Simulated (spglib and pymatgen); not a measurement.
Space group I4/m (No. 87); a = 11.8448 Å, b = 11.8448 Å, c = 10.8883 Å, α = 90.00°, β = 90.00°, γ = 90.00°

```
atom  site  symmetry       x       y       z
----  ----  --------  ------  ------  ------
Rb      2b     4/m..  0.0000  0.0000  0.5000
Rb      8h       m..  0.3222  0.1170  0.0000
Hg     16i         1  0.2027  0.3863  0.1371
Hg      4d      -4..  0.0000  0.5000  0.2500
Hg     16i         1  0.0801  0.1718  0.2193
Hg      2a     4/m..  0.0000  0.0000  0.0000
```

Which reflections appear in the electron diffraction pattern down [100]?

one of each Friedel pair, out to 0.38 1/Å (kinematic intensities, thin crystal, no double diffraction; above 0.5 % of the strongest):

| hkl | g (1/Å) | d (Å) | I (%) |
|---|---|---|---|
| 011 | 0.125 | 8.016 | 0.8 |
| 0 1 -1 | 0.125 | 8.016 | 0.8 |
| 002 | 0.184 | 5.444 | 100 |
| 022 | 0.249 | 4.008 | 0.8 |
| 0 2 -2 | 0.249 | 4.008 | 0.8 |
| 031 | 0.269 | 3.712 | 0.6 |
| 0 3 -1 | 0.269 | 3.712 | 0.6 |
| 013 | 0.288 | 3.470 | 1.0 |
| 0 1 -3 | 0.288 | 3.470 | 1.0 |
| 040 | 0.338 | 2.961 | 26 |
| 004 | 0.367 | 2.722 | 36 |
| 033 | 0.374 | 2.672 | 25 |
| 0 3 -3 | 0.374 | 2.672 | 25 |
| 042 | 0.384 | 2.601 | 3.6 |
| 0 4 -2 | 0.384 | 2.601 | 3.6 |

The structure is the DFT-relaxed one (GGA, GGA+U or r2SCAN) of Materials Project entry mp-31472. (spglib and pymatgen; tolerance 0.01 Å.)
